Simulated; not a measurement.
A set of related cells and their band gap.

Cell A: C (sp3 polytype, P6₃/mmc), 24 atoms in the cell; this is a structure built by hand that this text hasn't matched to a measured one, k-point mesh 15×15×2 on the run's own vectors.
```yaml
crystal:
  lattice:
    - [2.52301, 0.00000, 0.00000]
    - [-1.26151, 2.18499, 0.00000]
    - [0.00000, 0.00000, 24.80174]
  atoms:
    - { symbol: C, position: [0.33333, 0.66667, 0.80257] }
    - { symbol: C, position: [0.33333, 0.66667, 0.86488] }
    - { symbol: C, position: [0.66667, 0.33333, 0.88568] }
    - { symbol: C, position: [0.66667, 0.33333, 0.94803] }
    - { symbol: C, position: [0.00000, 0.00000, 0.96882] }
    - { symbol: C, position: [0.00000, 0.00000, 0.03118] }
    - { symbol: C, position: [0.33333, 0.66667, 0.05197] }
    - { symbol: C, position: [0.33333, 0.66667, 0.11432] }
    - { symbol: C, position: [0.66667, 0.33333, 0.13512] }
    - { symbol: C, position: [0.66667, 0.33333, 0.19743] }
    - { symbol: C, position: [0.00000, 0.00000, 0.21835] }
    - { symbol: C, position: [0.00000, 0.00000, 0.28165] }
    - { symbol: C, position: [0.66667, 0.33333, 0.30257] }
    - { symbol: C, position: [0.66667, 0.33333, 0.36488] }
    - { symbol: C, position: [0.33333, 0.66667, 0.38568] }
    - { symbol: C, position: [0.33333, 0.66667, 0.44803] }
    - { symbol: C, position: [0.00000, 0.00000, 0.46882] }
    - { symbol: C, position: [0.00000, 0.00000, 0.53118] }
    - { symbol: C, position: [0.66667, 0.33333, 0.55197] }
    - { symbol: C, position: [0.66667, 0.33333, 0.61432] }
    - { symbol: C, position: [0.33333, 0.66667, 0.63512] }
    - { symbol: C, position: [0.33333, 0.66667, 0.69743] }
    - { symbol: C, position: [0.00000, 0.00000, 0.71835] }
    - { symbol: C, position: [0.00000, 0.00000, 0.78165] }
```

Cell B: C (P-3m1), 18 atoms in the cell; this is a structure built by hand that this text hasn't matched to a measured one, k-point mesh 15×15×2 on the run's own vectors.
```xyz
18
Lattice="2.5189 0.0000 0.0000 -1.2595 2.1815 0.0000 0.0000 0.0000 18.6717" Properties=species:S:1:pos:R:3 pbc="T T T"
C      0.0000     0.0000    12.7160
C      0.0000     0.0000    14.2612
C      0.0000     1.4543    14.7775
C      0.0000     1.4543    16.3226
C      1.2595     0.7272    16.8424
C      1.2595     0.7272    18.4102
C      0.0000     1.4543     0.2616
C      0.0000     1.4543     1.8293
C      1.2595     0.7272     2.3491
C      1.2595     0.7272     3.8942
C      0.0000     0.0000     4.4105
C      0.0000     0.0000     5.9558
C      0.0000     1.4543     6.4750
C      0.0000     1.4543     8.0444
C      0.0000     0.0000     8.5638
C      0.0000     0.0000    10.1079
C      1.2595     0.7272    10.6274
C      1.2595     0.7272    12.1967
```

Cell C: C (lonsdaleite, P6₃/mmc), 4 atoms in the cell, k-point mesh 18×18×8 on the run's own vectors.
```yaml
crystal:
  lattice:
    - [2.51158, 0.00000, 0.00000]
    - [-1.25579, 2.17509, 0.00000]
    - [0.00000, 0.00000, 4.18032]
  atoms:
    - { symbol: C, position: [0.33333, 0.66667, 0.56273] }
    - { symbol: C, position: [0.33333, 0.66667, 0.93727] }
    - { symbol: C, position: [0.66667, 0.33333, 0.06273] }
    - { symbol: C, position: [0.66667, 0.33333, 0.43727] }
```

Computed with an electronic-structure code (plane waves, PAW), its PAW set soft_1, cutoff 500 eV. The structures are at rest with PBE; other levels are single points on them. Neutral cells; Fermi-Dirac smearing of at most 0.05 eV in the solids, energies taken to zero width. The lattices are those relaxed with PBE, so at other levels the solids can be strained. Larger cells are relaxed from a start prepared with the learned potential CHGNet, on a coarser mesh till forces fall under 0.03 eV/Å, which some starts already meet. Cells are local rest points, mostly with their start's symmetry. A dispersion term ran beside these levels; it doesn't touch the electrons. Gaps are highest filled to lowest empty Kohn-Sham level on the run's k-point mesh, states of defects and surfaces included; edges off the mesh make the true gap smaller, and under 0.08 eV counts as none; a gap is called direct where the least direct separation is within 0.02 eV of it.

**Question.** Predict the band gap (eV) of each cell with r2SCAN.

**Answer.** 
```
system           r2SCAN
------  ---------------
A                  4.52
B                  4.68
C       3.63 (indirect)
```

With r2SCAN the value is lowest for C and highest for B.

The program is an electronic-structure code.
